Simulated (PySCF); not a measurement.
Gas-phase reaction: As + 2 H = AsH2

Energies from PySCF, thermal terms from the rigid-rotor harmonic-oscillator model, ideal gas at 1 bar. † marks an energy on the PBE0/def2-TZVP geometry and frequencies. MP2 and CCSD(T) freeze the core. Open shells (unrestricted): As (multiplicity 4), H (multiplicity 2), AsH2 (multiplicity 2). As: all electrons, no relativistic terms. AsH2: computed as isolated molecules; such fragments, hydroxides, amides, oligomers or adducts are transient or little studied in the gas. MP2 isn't extrapolated to the basis-set limit; its ΔH°(298 K) is -481.7 kJ in def2-SVP and -518.0 kJ in def2-TZVPP. CCSD(T) isn't extrapolated to the basis-set limit; its ΔH°(298 K) is -510.2 kJ in def2-SVP and -549.8 kJ in def2-TZVPP. The harmonic model lacks anharmonicity and excited electronic states, which grow with temperature; levels with a mode under 35 cm⁻¹ are left out.

| level | ΔE electronic, kJ | ΔH°(298 K), kJ | ΔS°(298 K), J/K | ΔG°(1800 K), kJ |
|---|---|---|---|---|
| BLYP/def2-TZVP† | -604 | -580 | -178 | -222 |
| CCSD(T)/def2-TZVPP† | -574 | -550 | -178 | -192 |
| MP2/def2-TZVPP† | -542 | -518 | -178 | -160 |
| PBE/def2-TZVP† | -589 | -565 | -178 | -207 |
| r2SCAN/def2-TZVP† | -595 | -571 | -178 | -214 |
| ωB97M-V/def2-TZVP† | -592 | -569 | -178 | -211 |
ΔH° is lowest at BLYP/def2-TZVP† and highest at MP2/def2-TZVPP†. No reference value is set beside these.
